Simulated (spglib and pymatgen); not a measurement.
Space group Pnma (No. 62); a = 18.832 Å, b = 3.622 Å, c = 5.828 Å, α = β = γ = 90.00°

```csv
atom,site,symmetry,x,y,z
Si,4c,.m.,0.1432,0.2500,0.3868
Si,4c,.m.,0.2317,0.7500,0.2213
Si,4c,.m.,0.4097,0.2500,0.4286
Si,4c,.m.,0.0494,0.7500,0.4802
Rh,4c,.m.,0.0320,0.2500,0.1894
Rh,4c,.m.,0.1763,0.2500,0.0035
Rh,4c,.m.,0.3257,0.2500,0.1134
```

### Question
Do the factor-group analysis of the Γ-point phonons.

### Answer
Point group mmm, 28 atoms in the primitive cell, 84 modes. Γ = 14Ag + 7B1g + 14B2g + 7B3g + 7Au + 14B1u + 7B2u + 14B3u. Acoustic: B1u + B2u + B3u. IR active: 13B1u + 6B2u + 13B3u. Raman active: 14Ag + 7B1g + 14B2g + 7B3g. Silent: 7Au. (Labels as in phonopy's character tables, standard setting.)

### Question
Which tensor components does the point group allow?

### Answer
| Quantity | Value |
|---|---|
| Point group | mmm |
| Centre of inversion | yes |
| Chiral (Sohncke) group | no |
| Spontaneous polarisation | forbidden |
| Dielectric tensor | 3 independent; non-zero ε11, ε22, ε33 |
| Piezoelectric tensor | all zero |
| Elastic tensor | 9 independent; non-zero C11, C12, C13, C22, C23, C33, C44, C55, C66 |

(Cartesian frame: a along x, b in the xy plane; Voigt indices.)

Structure: Materials Project mp-540791, relaxed with DFT. Analysis: spglib and pymatgen, 0.01 Å.
